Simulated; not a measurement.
A user runs the unnamed code on Ca2Nb (P1, 6 atoms in the cell) and asks whether the run is sound. The aim is a self-consistent single point with DFT, PBE, plane waves, default PAW files.

Cell that was meant: a = 7.0939 Å, b = 7.0939 Å, c = 7.0939 Å, α = 60.00°, β = 60.00°, γ = 60.00°.

Part of the input:

Input for the unnamed code:
```yaml
    - { symbol: Nb, position_ang: [5.045100, 5.029089, 5.072348] }
kpoints:
  mp_grid:
    grid: [1, 1, 1]
hamiltonian:
  xc: pbe
  pseudopotentials:
```

Output (repeated stretches shortened):

```
WARN basis.ecutwfc = 420 eV, the default
WARN dft: RAYON_NUM_THREADS=1 ignored (pool sized by the plan → 1); use --threads N
   [... lines left out ...]
Bands: 40, of which v1, the nominal top of the filled ones, is band 33 counted from 1 (32 counted from 0)
Symmetry: 1 space group operations
Space group: P1 (ITA 1), of the structure as read, at distance tolerance 6.3e-5 Å
k-points: 1
Initial density: superposition of atomic densities (neutral atoms: chi_scale 0, normalization atom), corrected by the library's trained network
Initial wavefunctions: pseudopotential atomic-orbital guess
Eigensolver: davidson
Functional: x = pbe(κ = 0.804, μ = 0.2195149727645171), c = pbe(β = 0.06672455060314922)
SCF iter   1: F=—  HF=-16360.606513 eV  |F-HF|=—  |Δ(HF+E_count)|=         —  Δρ=2.18e-2  dr2=3.26e0  ethr=1.77e-3  ⟨swp⟩=6.0  Hψ=140  notcnv=0
all-band conjugate gradients solve this SCF's bands
preconditioner: auto → Resta (q_TF=auto, 2.182 Å⁻¹)
SCF iter   2: F=—  HF=-16360.418377 eV  |F-HF|=—  |Δ(HF+E_count)|=   1.88e-1  S|Δr|=    0.00e0  Δρ=1.43e-2  dr2=1.75e0  ethr=1.77e-3  ⟨swp⟩=2.0  Hψ=60  notcnv=0  defer=2
   [... lines left out ...]
SCF iter  10: F=—  HF=-16360.298532 eV  |F-HF|=—  |Δ(HF+E_count)|=   1.41e-6  S|Δr|=    0.00e0  Δρ=1.87e-5  dr2=1.50e-6  ethr=2.85e-8  ⟨swp⟩=2.0  Hψ=43  notcnv=0
SCF iter  11: F=—  HF=-16360.298532 eV  |F-HF|=—  |Δ(HF+E_count)|=   1.08e-7  S|Δr|=    0.00e0  Δρ=1.05e-5  dr2=4.34e-7  ethr=2.27e-9  ⟨swp⟩=2.0  Hψ=50  notcnv=0
SCF iter  12: F=-16360.298532 eV  HF=-16360.298532 eV  |F-HF|=3.14e-8  |Δ(HF+E_count)|=   2.27e-8  S|Δr|=    0.00e0  Δρ=4.95e-6  dr2=7.76e-8  ethr=1.52e-10  ⟨swp⟩=4.0  Hψ=153  notcnv=0
SCF 1 converged in 12 iterations: F = -16360.298532 eV  dr2 = 7.76e-8
Stability not checked (fill_not_monotonic)
Free energy (F): -16360.298532 eV
Internal energy: -16360.246963 eV  (E = F + TS)
E sigma→0 (E₀):  -16360.285640 eV
Entropy (-TS):   -0.051570 eV (-8.595 meV/atom)
Fermi energy:    5.113036 eV
--- Forces (eV/Å), atoms counted from 1 ---
  atom   1  Ca    -0.02264146    -0.10167668    -0.16161488
  atom   2  Ca     0.01194674     0.08459438     0.12358736
  atom   3  Ca    -0.00653990     0.01593749     0.05359095
   [... lines left out ...]
  atom   6  Nb     0.04070962     0.01094265     0.05508156
--- Stress (GPa, compression-positive) ---
       -7.750992       0.180573       0.026080
        0.180573      -7.735604       0.156965
        0.026079       0.156965      -7.721893
  P = ⅓ Tr σ = -7.7362 GPa (-77.362 kbar)
  The stress holds the Pulay correction. Without it, at fixed plane waves, as pw.x and ABINIT print it: P = -7.7425 GPa
```

**Question.** Is this run sound? If not, what is wrong?

**Answer.** The run is not sound. The fault is a single k-point for a small metallic cell. One k-point cannot sample the Fermi surface of a small cell. To fix it, use a converged k-point mesh. The run converged in 12 iterations without an error; against the sound input the free energy goes up by 291 meV/atom, the pressure goes from -5.98 to -7.74 GPa and the largest force goes from 0.218 to 0.192 eV/Å.

The sound input it was made from differs as follows (other fixes are possible):
```diff
-    grid: [1, 1, 1]
+    grid: [4, 4, 4]
```

With that input, the run converged in 9 iterations: free energy E − TS (on the zero of these files) -16362.0427 eV; Fermi level (on the code's own zero) 5.15 eV; pressure -5.98 GPa; largest force (vector length) 0.218 eV/Å (DFT, PBE, plane waves, default PAW files).

On the sound input: the starting cell was generated: these elements placed on a structure prototype, without a prior relaxation; it need not be a known phase or ordering of this composition. Its atoms were displaced at random. Spin polarisation is off. With a pressure of about -6 GPa the cell is away from its equilibrium volume at this level. The unnamed code's pressure includes its estimate of the finite-basis (Pulay) stress.
